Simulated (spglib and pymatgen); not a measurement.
Simulated powder pattern, Fe Kα, λ = 1.93735 Å (kinematic, ideal powder, no thermal factors, no anomalous dispersion; the 14 strongest lines at most, above 1 %, up to 2θ = 90°):

```tsv
2θ (°)	I/Imax (%)
24.86	100
27.17	13
37.69	20
37.77	25
39.92	45
40.19	15
43.24	99
43.74	62
50.92	12
57.36	32
58.92	27
60.28	25
74.24	19
80.08	12
```

**Question.** To which candidate does the pattern belong?
A. Fe2B2O5, P-1 (No. 2), a = 3.2118 Å, b = 6.1798 Å, c = 9.3022 Å, α = 104.31°, β = 90.26°, γ = 91.56°
B. TiFeO3, P-1 (No. 2), a = 5.1308 Å, b = 5.1394 Å, c = 5.5542 Å, α = 91.59°, β = 115.58°, γ = 119.41°
C. La(BO2)3, C2/c (No. 15), a = 9.9408 Å, b = 8.1807 Å, c = 6.4899 Å, α = γ = 90.00°, β = 126.98°
D. BPO4, P3₁21 (No. 152), a = b = 4.4610 Å, c = 9.9120 Å, α = β = 90.00°, γ = 120.00°

**Answer.** A, Fe2B2O5, P-1 (No. 2), a = 3.2118 Å, b = 6.1798 Å, c = 9.3022 Å, α = 104.31°, β = 90.26°, γ = 91.56°

Other candidates: La(BO2)3, DFT-relaxed, Materials Project mp-4658; TiFeO3, DFT-relaxed, Materials Project mp-1277107; BPO4, DFT-relaxed, Materials Project mp-11653.

The structure is the DFT-relaxed one (GGA, GGA+U or r2SCAN) of Materials Project entry mp-19333. (spglib and pymatgen; tolerance 0.01 Å.)
